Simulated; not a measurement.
Checking a run of the unnamed code on NbP (P1, 4 atoms in the cell). The aim is a self-consistent single point with DFT, PBE, plane waves, default PAW files.

Cell that was meant: a = 6.2096 Å, b = 6.2096 Å, c = 6.2096 Å, α = 148.70°, β = 148.70°, γ = 44.85°.

Part of the input:

```yaml
# NbP
crystal:
  lattice:
    - [-0.886332, 0.886332, 3.037535]
    - [0.886332, -0.886332, 3.037535]
    - [0.886332, 0.886332, -3.037535]
  atoms:
    - { symbol: Nb, position: [0.748506, 0.748955, -0.001949] }
    - { symbol: Nb, position: [0.495436, 0.990443, 0.488712] }
```

Output, abridged:

```
WARN dft: RAYON_NUM_THREADS=1 ignored (pool sized by the plan → 1); use --threads N
   [... lines left out ...]
Symmetry: 1 space group operations
Space group: P1 (ITA 1), of the structure as read, at distance tolerance 2.1e-5 Å
k-points: 354 of 704 (time reversal used)
Initial density: superposition of atomic densities (neutral atoms: chi_scale 0, normalization atom), corrected by the library's trained network
Initial wavefunctions: pseudopotential atomic-orbital guess
Eigensolver: davidson
Functional: x = pbe(κ = 0.804, μ = 0.2195149727645171), c = pbe(β = 0.06672455060314922)
SCF iter   1: F=—  HF=-11197.770255 eV  |F-HF|=—  |Δ(HF+E_count)|=         —  Δρ=6.99e0  dr2=2.04e3  ethr=1.77e-3  ⟨swp⟩=28.6  Hψ=137870  notcnv=0  defer=13
all-band conjugate gradients solve this SCF's bands
preconditioner: auto → LDOS
SCF iter   2: F=—  HF=-10272.863768 eV  |F-HF|=—  |Δ(HF+E_count)|=    9.25e2  S|Δr|=    0.00e0  Δρ=1.86e0  dr2=1.76e2  ethr=1.77e-3  ⟨swp⟩=14.6  Hψ=94529  notcnv=0  defer=273
   [... lines left out ...]
SCF iter   9: F=—  HF=-10188.416239 eV  |F-HF|=—  |Δ(HF+E_count)|=   4.02e-6  S|Δr|=    0.00e0  Δρ=3.57e-4  dr2=9.59e-6  ethr=4.24e-7  ⟨swp⟩=4.0  Hψ=17890  notcnv=0  defer=109
SCF iter  10: F=—  HF=-10188.416238 eV  |F-HF|=—  |Δ(HF+E_count)|=   5.28e-7  S|Δr|=    0.00e0  Δρ=4.09e-5  dr2=5.74e-8  ethr=2.78e-10  ⟨swp⟩=21.3  Hψ=101890  notcnv=0
SCF iter  11: F=-10188.416238 eV  HF=-10188.416238 eV  |F-HF|=2.75e-9  |Δ(HF+E_count)|=   1.49e-8  S|Δr|=    0.00e0  Δρ=6.38e-6  dr2=3.08e-9  ethr=1.59e-10  ⟨swp⟩=6.0  Hψ=42826  notcnv=0
SCF 1 converged in 11 iterations: F = -10188.416238 eV  dr2 = 3.08e-9
Stability not checked (fill_not_monotonic)
Free energy (F): -10188.416238 eV
Internal energy: -10188.416131 eV  (E = F + TS)
E sigma→0 (E₀):  -10188.416202 eV
Entropy (-TS):   -0.000108 eV (-0.027 meV/atom)
Fermi energy:    100.357685 eV
--- Forces (eV/Å), atoms counted from 1 ---
  atom   1  Nb     8.06235207     7.80325909     4.33146692
  atom   2  Nb    17.09734526    -3.16534999    12.35662011
  atom   3  P    -17.18556205    -6.48485266    -9.50534589
  atom   4  P     -7.97412312     1.84694333    -7.18274830
--- Stress (GPa, compression-positive) ---
    12579.020998      13.542834     -23.676177
       13.542832   12568.083170    -111.920962
      -23.676167    -111.920961   11742.617423
  P = ⅓ Tr σ = 12296.5739 GPa (122965.739 kbar)
  The stress holds the Pulay correction. Without it, at fixed plane waves, as pw.x and ABINIT print it: P = 12287.3312 GPa
```

Q: Is anything amiss in this input, and did it matter?

A: The run is not sound. The fault is this: lattice multiplied by the bohr radius once too often. Bohr and ångström differ by a factor of 1.89; the cell that the program reads is then far too large or far too small. To fix it, give the lengths in the unit that the key or card expects. The run converged in 11 iterations without an error; against the sound input the free energy rises by 108 eV/atom, the pressure goes from -0.91 to 12300 GPa and the largest force goes from 0.623 to 21.33 eV/Å.

The sound input it was made from differs as follows (other fixes are possible):
```diff
-    - [-0.886332, 0.886332, 3.037535]
-    - [0.886332, -0.886332, 3.037535]
-    - [0.886332, 0.886332, -3.037535]
+    - [-1.674925, 1.674925, 5.740110]
+    - [1.674925, -1.674925, 5.740110]
+    - [1.674925, 1.674925, -5.740110]
```

With that input, the run converged in 6 iterations: free energy E − TS (on the zero of these files) -10620.0478 eV; pressure -0.91 GPa; largest force (vector length) 0.623 eV/Å (DFT, PBE, plane waves, default PAW files).

On the sound input: the starting cell comes from a database of computed structures (which also holds hypothetical and non-ambient phases and stackings), without a prior relaxation at this level. Its atoms were displaced at random from the sites of space group no. 109. Spin polarisation is off. The unnamed code's pressure includes its estimate of the finite-basis (Pulay) stress.
